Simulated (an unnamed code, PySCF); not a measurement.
This PySCF input computes a CAM-B3LYP/def2-TZVPD energy:

```python
from pyscf import gto, scf, dft

mol = gto.M(
    atom='''
    Al   -0.00000000   -0.00000000   -0.68151076
    F     0.00000000    0.00000000    0.98440443
    ''',
    basis='def2-tzvpd',
    charge=0,
    spin=2,
    symmetry='C2v',
    verbose=4,
)

mf = dft.UKS(mol, xc='camb3lyp').density_fit(auxbasis='def2-universal-jkfit')
mf.grids.level = 3
mf.conv_tol = 1e-9
mf.max_cycle = 100
mf.max_memory = 1500
mf.kernel()
if not mf.converged:
    mf = mf.newton()
    mf.kernel(mf.make_rdm1())
mf.analyze()
```

Question: Write an input for the same energy in the unnamed code and say what it gives.

Answer: 
Input for the unnamed code:
```yaml
crystal:
  periodic: [false, false, false]
  atoms:
    - {symbol: Al, position_ang: [-0.00000000, -0.00000000, -0.68151076]}
    - {symbol: F, position_ang: [0.00000000, 0.00000000, 0.98440443]}
basis:
  gaussian:
    orbitals: def2-TZVPD
hamiltonian:
  xc: {name: CAM-B3LYP}
magnetization: {spin_polarized: true, initial_magnetization: 2}
output: {forces: true}
```
It gives -342.24904 Eh, and PySCF -342.24906 Eh, a difference of 0.02 mEh, from the treatment of integrals and grids.

This is an excited triplet: at this geometry the singlet lies 3.28 eV lower at CCSD(T)/CBS(aug-cc-pV(T+d)Z,aug-cc-pV(Q+d)Z).
